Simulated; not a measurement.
DFT, PBE, plane waves, the program's default PAW files: diamond-structure Si, atoms displaced (Si216), 216 atoms. Basis and mesh were picked for this test and aren't claimed converged.

Input for the program:
```yaml
crystal:
  lattice:
    - [16.293, 0.0, 0.0]
    - [0.0, 16.293, 0.0]
    - [0.0, 0.0, 16.293]
  atoms:
    - { symbol: Si, position: [0.002013, 0.99835, 0.999933] }
    - { symbol: Si, position: [0.080414, 0.087031, 0.081757] }
    - { symbol: Si, position: [0.999365, 0.165955, 0.167796] }
    - { symbol: Si, position: [0.081994, 0.247988, 0.250463] }
    - { symbol: Si, position: [0.168018, 0.997381, 0.165401] }
    - { symbol: Si, position: [0.253793, 0.081333, 0.247512] }
    - { symbol: Si, position: [0.169077, 0.168079, 0.002573] }
... (206 lines of coordinates left out) ...
    - { symbol: Si, position: [0.919393, 0.752153, 0.919344] }
    - { symbol: Si, position: [0.831654, 0.831288, 0.664958] }
    - { symbol: Si, position: [0.916266, 0.914673, 0.751966] }
kpoints:
  mp_grid: { grid: [1, 1, 1] }
hamiltonian:
  xc: pbe
  pseudopotentials: { kind: paw }
scf:
  occupations: { method: fixed }
output:
  forces: true
```

The program reports k-points after symmetry: 1, bands at the start: 648, electrons: 864, plane waves at Γ: 84727, cutoff (eV): 420, FFT grid: 120×120×120, symmetry operations: 1.

Machine: one whole node with four NVIDIA GB200 cards and two Grace (Neoverse V2) sockets of 72 cores, of which 136 in all may be used; each card has its host threads on the socket beside it.

Times are medians of repeated runs, from launch to exit, start-up of the cards included. No other job ran on the node; its own services took about 4 cores, and under one core (or 1.5 %) of those that a run was pinned to. Unless noted, each process is bound to its own block of adjacent cores. The build: release build for Arm (Neoverse V2), with CUDA, one process with threads; another build can shift the numbers. Scratch files lie in a memory file system.

Ways to run it, which agree within 1.0 meV/atom in energy, 10 meV/Å in forces (largest component):
- 1 card, 8 host threads
- 1 card, 4 host threads
- 4 cards, 128 host threads
- 1 card, 16 host threads
- 1 card, 32 host threads
- 68 CPU threads, no card
- 2 cards, 64 host threads
- 136 CPU threads, no card

### Question
Is this job worth a card, and is it worth several?

### Answer
Soonest: 1 card, 32 host threads, 1.4 s. Against it these are level within 8 % or the scatter of repeats: 1 card, 16 host threads. One card with 32 host threads against the best run on cores (68 CPU threads, no card, 4.6 s): 3.2× as fast. The job has 1 k-point to share out. 4 cards against one: 1.2× as long; only 1 held any arrays. 2 cards against one: 1.3× as long; only 1 held any arrays. With 4 host threads in place of 32: 1.2× as long.

```json
[
 {"way": "1 card, 32 host threads", "wall time": "1.4 s", "repeats": "5 runs within 6 %", "SCF iterations": "6"},
 {"way": "1 card, 16 host threads", "wall time": "1.4 s", "repeats": "5 runs within 13 %", "SCF iterations": "6"},
 {"way": "1 card, 8 host threads", "wall time": "1.6 s", "repeats": "5 runs within 11 %", "SCF iterations": "6"},
 {"way": "4 cards, 128 host threads", "wall time": "1.8 s", "repeats": "5 runs within 11 %", "SCF iterations": "6"},
 {"way": "1 card, 4 host threads", "wall time": "1.8 s", "repeats": "5 runs within 21 %", "SCF iterations": "6"},
 {"way": "2 cards, 64 host threads", "wall time": "1.9 s", "repeats": "5 runs within 6 %", "SCF iterations": "6"},
 {"way": "68 CPU threads, no card", "wall time": "4.6 s", "repeats": "3 runs within 1 %", "SCF iterations": "6"},
 {"way": "136 CPU threads, no card", "wall time": "4.9 s", "repeats": "3 runs within 2 %", "SCF iterations": "6"}
]
```
